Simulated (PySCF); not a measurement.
C₂H₄BF₃, SMILES CBC(F)(F)F.

Geometry optimised at r2SCAN-D4/def2-SVP. This is a generated structure with no PubChem entry under its InChIKey; it may be hypothetical.

Computed with PySCF with HF/def2-TZVP.

The molecule is in vacuum.

```yaml
total_energy: -401.23735 hartree
highest_occupied_level: -13.58 eV
lowest_empty_level: 1.72 eV
orbital_gap: 15.31 eV
dipole_moment: 2.77 D
quadrupole, principal values (traceless, Buckingham form, about the centre of nuclear charge): -1.90, 0.10, 1.80 D·Å
mean_static_polarisability: 36.5 bohr³ (5.40 Å³)
polarisability_principal_values: 33.1, 36.4, 39.8 bohr³
```
